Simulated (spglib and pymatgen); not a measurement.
Space group P-43m (No. 215); a = 5.869 Å, b = 5.869 Å, c = 5.869 Å, α = 90.00°, β = 90.00°, γ = 90.00°

```csv
atom,site,symmetry,x,y,z
Na,1b,-43m,0.5000,0.5000,0.5000
Mn,1a,-43m,0.0000,0.0000,0.0000
Cu,3d,-42.m,0.0000,0.0000,0.5000
Se,4e,.3m,0.2310,0.2310,0.2310
```

All Se atoms are moved by 0.15 Å along [001], the rest is kept.

Task: Which space group has the crystal after this change?

Result: Orthorhombic, point group mm2 (order 4, from 24), Pearson symbol oS18. (No energy is implied.) Sites in one of the equivalent settings:

Space group Cmm2 (No. 35); a = 8.301 Å, b = 8.301 Å, c = 5.869 Å, α = 90.00°, β = 90.00°, γ = 90.00°

```json
[
 {"atom": "Na", "site": "2b", "symmetry": "mm2", "x": "0.0000", "y": "0.5000", "z": "0.5000"},
 {"atom": "Mn", "site": "2a", "symmetry": "mm2", "x": "0.0000", "y": "0.0000", "z": "0.0000"},
 {"atom": "Cu", "site": "4c", "symmetry": "..2", "x": "0.2500", "y": "0.2500", "z": "0.0000"},
 {"atom": "Cu", "site": "2a", "symmetry": "mm2", "x": "0.5000", "y": "0.5000", "z": "0.5000"},
 {"atom": "Se", "site": "4e", "symmetry": "m..", "x": "0.0000", "y": "0.2310", "z": "0.2566"},
 {"atom": "Se", "site": "4d", "symmetry": ".m.", "x": "0.2310", "y": "0.0000", "z": "0.7945"}
]
```

Structure: Materials Project mp-1179864, relaxed with DFT. Analysis: spglib and pymatgen, 0.01 Å.
